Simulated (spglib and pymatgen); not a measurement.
# KNbF₆ structure problem

Input:

```
KNbF6
1.0
    5.35313     0.00000     0.00000
    0.00000     5.35313     0.00000
    0.00000     0.00000    10.06038
K Nb F
2 2 12
Direct
  0.50000   0.50000   0.50000
  0.50000   0.50000   0.00000
  0.00000   0.00000   0.25000
  0.00000   0.00000   0.75000
  0.74235   0.25765   0.25000
  0.25765   0.25765   0.75000
  0.25765   0.74235   0.25000
  0.74235   0.74235   0.75000
  0.17138   0.19168   0.38584
  0.19168   0.82862   0.61416
  0.82862   0.80832   0.38584
  0.80832   0.17138   0.61416
  0.82862   0.19168   0.88584
  0.80832   0.82862   0.11416
  0.17138   0.80832   0.88584
  0.19168   0.17138   0.11416
```

Task: Reduce this cell to its standard setting and name the space group.

Result: Tetragonal, point group -42m, Pearson symbol tP16; the primitive cell holds 16 atoms. Sites, in one of the equivalent choices of origin:

Space group P-4c2 (No. 116); a = b = 5.3531 Å, c = 10.0604 Å, α = β = γ = 90.00°

```csv
atom,site,symmetry,x,y,z
K,2d,-4..,0.5000,0.5000,0.5000
Nb,2a,2.22,0.0000,0.0000,0.2500
F,4f,..2,0.2577,0.2577,0.7500
F,8j,1,0.1917,0.1714,0.1142
```

The structure is the DFT-relaxed one (GGA, GGA+U or r2SCAN) of Materials Project entry mp-1188228. (spglib and pymatgen; tolerance 0.01 Å.)
